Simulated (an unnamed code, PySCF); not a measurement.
Process, species as SMILES: Cl/C=C\Cl + 2 C (CH4) -> C=C (C2H4) [ethene] + 2 CCl (CH3Cl) [chloromethane]
Each molecule is optimised on its own at B3LYP-D3(BJ)/def2-TZVP (unnamed code).
Geometry of the first species:
SMILES: Cl/C=C\Cl
```xyz
6

Cl     1.6740     0.3460    -0.0608
C      0.6009    -0.9985    -0.0230
C     -0.7203    -0.9160     0.0254
Cl    -1.6180     0.5515     0.0597
H      1.0911    -1.9607    -0.0419
H     -1.3262    -1.8099     0.0466
```

Wanted: bond separation energy (0 K, with B3LYP-D3(BJ) harmonic zero-point energies from PySCF), in kcal/mol. Valence correlation only, unless marked. Spin-orbit coupling is left out. No relativistic terms. CBS marks a two-point X^-3 extrapolation of the correlation energy; Hartree-Fock from the larger set. [CCSD(T)-MP2]/basis is that difference in the basis named.

| level | program | bond separation energy (kcal/mol) |
|---|---|---|
| HF/6-31G | unnamed code | -1.4 |
| HF/6-31G* | unnamed code | 3.4 |
| HF/cc-pV(D+d)Z | unnamed code | 3.1 |
| PBE/def2-TZVPD | unnamed code | 11.6 |
| PBE-D3(BJ)/def2-TZVPD | unnamed code + dftd3 | 12.2 |
| PBE-D4/def2-TZVPD | unnamed code + dftd4 | 12.4 |
| B3LYP-D4/def2-TZVPD | unnamed code + dftd4 | 9.8 |
| HSE06-D3(BJ)/def2-TZVPD | unnamed code + dftd3 | 10.7 |
| CAM-B3LYP-D4/def2-TZVPD | unnamed code + dftd4 | 9.2 |
| B2GP-PLYP/def2-TZVPD | unnamed code | 9.2 |
| PBE-QIDH/def2-TZVPD | unnamed code | 10.1 |
| RPA@PBE/cc-pV(Q+d)Z | unnamed code | 7.2 |
| MP2/aug-cc-pV(T+d)Z | unnamed code | 10.8 |
| MP2/cc-pwCVTZ | unnamed code | 11.7 |
| CCSD/6-31G* | unnamed code | 8.9 |
| CCSD/cc-pV(D+d)Z | unnamed code | 8.9 |
| CCSD(T)/aug-cc-pV(D+d)Z | unnamed code | 7.9 |
| CCSD(T)/cc-pV(D+d)Z | unnamed code | 10.0 |
| RI-MP2/CBS(cc-pV(T+d)Z,cc-pV(Q+d)Z)+[CCSD(T)-MP2]/cc-pV(D+d)Z | unnamed code | 9.3 |
| RI-MP2/CBS(cc-pV(T+d)Z,cc-pV(Q+d)Z)+[CCSD(T)-MP2]/cc-pV(T+d)Z | unnamed code | 8.9 |
| CCSD(T)/CBS(cc-pV(T+d)Z,cc-pV(Q+d)Z) | unnamed code | 8.9 |
